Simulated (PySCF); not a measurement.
Gas-phase reaction: 2 In(CH3)3 + C4H8 (isobutene) ⇌ 2 InCH3 + 2 C4H10 (n-butane)

Method: PySCF energies plus ideal-gas RRHO corrections (1 bar). S°(298 K) at PBE0/def2-TZVP differs from the NASA 1993 table for C4H10 (n-butane) (-9 J/mol/K); whether the harmonic model or the table's entry is off was not settled. † marks an energy on the PBE0/def2-TZVP geometry and frequencies. CCSD(T) freezes the core. All species are closed-shell singlets. B3LYP is the form with VWN-RPA correlation. In: scalar-relativistic def2 core potential, no spin-orbit coupling. Methyl groups turn as free rotors in In(CH3)3. InCH3: computed as isolated molecules; such fragments, hydroxides, amides, oligomers or adducts are transient or little studied in the gas. CCSD(T) isn't extrapolated to the basis-set limit. The harmonic model lacks anharmonicity and excited electronic states, which grow with temperature; levels with a mode under 35 cm⁻¹ are left out. Internal rotation in C4H8 (isobutene), C4H10 (n-butane) is treated as a harmonic vibration of one conformer, which makes the entropy rough. Soft modes under 120 cm⁻¹ make the harmonic entropy rough for In(CH3)3.

ΔH° and ΔS° at 298 K: B3LYP/def2-TZVP† -111 kJ, 88 J/K; BLYP/def2-TZVP† -111 kJ, 88 J/K; CCSD(T)/def2-SVP† -129 kJ, 88 J/K; M06-2X/def2-TZVP† -74 kJ, 88 J/K.

Task: With the heat capacities included, give log10 K (1 bar) at 1000, 1400, 1600, 1800, 2500 K from B3LYP/def2-TZVP†, BLYP/def2-TZVP†, CCSD(T)/def2-SVP†, M06-2X/def2-TZVP†.

Result: 
```csv
T (K),B3LYP/def2-TZVP†,BLYP/def2-TZVP†,CCSD(T)/def2-SVP†,M06-2X/def2-TZVP†
1000,9.8,9.8,10.7,7.8
1400,8.0,7.9,8.6,6.6
1600,7.4,7.4,8.0,6.2
1800,6.9,6.9,7.5,5.9
2500,6.0,6.0,6.4,5.2
```
